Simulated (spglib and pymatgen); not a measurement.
## Nd$_{3}$Sn$_{5}$Au$_{6}$: a form to analyse

Space group Pmmn, origin choice 1 (No. 59); a = 4.617 Å, b = 13.769 Å, c = 10.369 Å, α = β = γ = 90.00°

```csv
atom,site,symmetry,x,y,z
Nd,2a,mm2,0.0000,0.0000,0.7557
Nd,4e,m..,0.5000,0.1872,0.2453
Sn,4e,m..,0.0000,0.1432,0.4761
Sn,4e,m..,0.0000,0.3369,0.1199
Sn,2a,mm2,0.0000,0.0000,0.2292
Au,4e,m..,0.0000,0.1434,0.0258
Au,2b,mm2,0.5000,0.0000,0.0393
Au,4e,m..,0.0000,0.3410,0.3786
Au,2b,mm2,0.5000,0.0000,0.4355
```

Q: Which lines does a powder of this crystal give with Cu Kα radiation (λ = 1.54184 Å)?

A: Simulated powder pattern, Cu Kα, λ = 1.54184 Å (kinematic, ideal powder, no thermal factors, no anomalous dispersion; the 30 strongest lines at most, above 1 %, up to 2θ = 90°):

| 2θ (°) | d (Å) | I/Imax (%) | hkl |
|---|---|---|---|
| 17.10 | 5.184 | 10 | (002) |
| 28.75 | 3.106 | 4.0 | (131) |
| 31.19 | 2.868 | 7.9 | (042) |
| 32.36 | 2.767 | 17 | (103) |
| 32.43 | 2.761 | 19 | (033) |
| 32.48 | 2.757 | 100 | (132) |
| 33.61 | 2.667 | 13 | (141) |
| 34.95 | 2.567 | 26 | (123) |
| 38.05 | 2.365 | 9.8 | (150) |
| 39.02 | 2.308 | 41 | (200) |
| 39.26 | 2.295 | 29 | (060) |
| 40.44 | 2.230 | 14 | (114) |
| 41.89 | 2.157 | 20 | (143) |
| 41.99 | 2.152 | 5.4 | (152) |
| 44.17 | 2.051 | 9.9 | (015) |
| 44.69 | 2.028 | 11 | (134) |
| 48.15 | 1.890 | 4.9 | (035) |
| 51.61 | 1.771 | 10 | (233) |
| 51.75 | 1.766 | 4.8 | (163) |
| 55.42 | 1.658 | 4.0 | (145) |
| 56.55 | 1.627 | 20 | (260) |
| 60.38 | 1.533 | 7.9 | (215) |
| 60.67 | 1.526 | 5.6 | (136) |
| 62.60 | 1.484 | 12 | (174) |
| 63.63 | 1.462 | 4.2 | (235) |
| 66.58 | 1.405 | 13 | (332) |
| 66.91 | 1.398 | 4.4 | (192) |
| 79.62 | 1.204 | 5.9 | (138) |
| 83.81 | 1.154 | 4.7 | (400) |
| 89.20 | 1.098 | 4.9 | (374) |

Coordinates from mp-1192602 of the Materials Project (computed, not measured). Analysis: spglib and pymatgen, 0.01 Å.
